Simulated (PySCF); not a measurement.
Gas-phase reaction: 3 HBO₂ ⇌ (HBO₂)₃

Computed with PySCF and rigid-rotor harmonic-oscillator thermochemistry at 1 bar. The comparison is the NASA 1993 polynomial table, which mixes measured and estimated data. † marks an energy on the PBE0/def2-TZVP geometry and frequencies; other levels use their own. MP2 and CCSD(T) freeze the core. All species are closed-shell singlets. B3LYP is the form with VWN-RPA correlation. MP2 isn't extrapolated to the basis-set limit. CCSD(T) isn't extrapolated to the basis-set limit. The table's entry may be an old estimate for HBO₂, (HBO₂)₃ (not checked at source).

```tsv
level	ΔH°(298 K), kJ
table	-589.9
B3LYP/def2-TZVP†	-555.3
BLYP/def2-TZVP†	?
CCSD(T)/def2-SVP†	-600.2
HF/def2-TZVP†	?
MP2/def2-SVP†	-588.9
PBE0/def2-TZVP	?
LDA/def2-TZVP†	-691.4
ωB97M-V/def2-TZVP†	?
```

Task: What belongs in the gaps?

Result: 
- BLYP/def2-TZVP†, ΔH°(298 K), kJ: -489.3
- HF/def2-TZVP†, ΔH°(298 K), kJ: -630.4
- PBE0/def2-TZVP, ΔH°(298 K), kJ: -616.9
- ωB97M-V/def2-TZVP†, ΔH°(298 K), kJ: -613.4
